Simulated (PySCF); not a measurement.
Gas-phase reaction: HOBr ⇌ HBr + O

Method: PySCF energies plus ideal-gas RRHO corrections (1 bar). † marks an energy on the PBE0/def2-TZVP geometry and frequencies; other levels use their own. MP2 and CCSD(T) freeze the core. 6-31G* has spherical d functions here. Open shells (unrestricted): O (multiplicity 3, electronic degeneracy 9); the rest are closed-shell singlets. Spin-orbit splitting is ignored; it lowers the true energy and changes the entropy of O. B3LYP is the form with VWN-RPA correlation. Br: all electrons, no relativistic terms. MP2 isn't extrapolated to the basis-set limit; its ΔH°(298 K) is 227.5 kJ in def2-SVP and 280.1 kJ in def2-TZVPP. CCSD(T) isn't extrapolated to the basis-set limit; its ΔH°(298 K) is 203.2 kJ in def2-SVP and 250.3 kJ in def2-TZVPP. The harmonic model lacks anharmonicity and excited electronic states, which grow with temperature; levels with a mode under 35 cm⁻¹ are left out.

| level | ΔE electronic, kJ | ΔH°(298 K), kJ | ΔS°(298 K), J/K | ΔG°(1200 K), kJ |
|---|---|---|---|---|
| B3LYP/def2-TZVP† | 279 | 265 | 113 | 123 |
| BLYP/def2-TZVP† | 304 | 291 | 113 | 149 |
| CCSD(T)/def2-SVP† | 217 | 203 | 113 | 62 |
| CCSD(T)/def2-TZVPP† | 264 | 250 | 113 | 109 |
| HF/6-31G* | 22 | 7 | 113 | -136 |
| HF/def2-TZVP† | 43 | 29 | 113 | -112 |
| MP2/def2-SVP† | 241 | 227 | 113 | 86 |
| PBE0/def2-SVP† | 262 | 249 | 113 | 107 |
ΔH° is lowest at HF/6-31G* and highest at BLYP/def2-TZVP†. No reference value is set beside these.
